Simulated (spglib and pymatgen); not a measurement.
```cif
data_Cd4Cs4Se12Tb4
_chemical_formula_sum 'Cs4 Tb4 Cd4 Se12'
_space_group_name_H-M_alt 'Cmcm'
_space_group_IT_number 63
_space_group_name_Hall '-C 2c 2'
_cell_length_a 4.32037
_cell_length_b 16.38666
_cell_length_c 11.23764
_cell_angle_alpha 90.000
_cell_angle_beta 90.000
_cell_angle_gamma 90.000
loop_
_atom_site_label
_atom_site_type_symbol
_atom_site_symmetry_multiplicity
_atom_site_Wyckoff_symbol
_atom_site_fract_x
_atom_site_fract_y
_atom_site_fract_z
_atom_site_occupancy
Cs1 Cs 4 c 0.00000 0.74442 0.25000 1
Tb1 Tb 4 a 0.00000 0.00000 0.00000 1
Cd1 Cd 4 c 0.00000 0.46105 0.25000 1
Se1 Se 4 c 0.00000 0.06064 0.25000 1
Se2 Se 8 f 0.00000 0.38305 0.04596 1
```

Problem. Describe the stacking of atomic layers parallel to (001) and the surface mesh of an ideal cut.

Solution. Surface mesh 4.320 Å × 8.473 Å, angle 104.8°, area 35.40 Å². The stacking repeats (up to a lateral shift) every 11.238 Å. Layers (atoms within 0.1 Å grouped), per mesh:

| layer | height (Å) | atoms | formal charge | gap to next (Å) |
|---|---|---|---|---|
| 1 | 0.00 | Cd Cs Se | +1 | 2.29 |
| 2 | 2.29 | Se | -2 | 0.52 |
| 3 | 2.81 | Tb | +3 | 0.52 |
| 4 | 3.33 | Se | -2 | 2.29 |
| 5 | 5.62 | Cd Cs Se | +1 | 2.29 |
| 6 | 7.91 | Se | -2 | 0.52 |
| 7 | 8.43 | Tb | +3 | 0.52 |
| 8 | 8.94 | Se | -2 | 2.29 |

With formal charges Cs +1, Tb +3, Cd +2, Se -2: every repeat unit of whole layers carries a dipole, Tasker type III (polar); the ideal cut needs charge compensation.

Structure: Materials Project mp-11121, relaxed with DFT. Worked out with spglib and pymatgen to 0.01 Å.
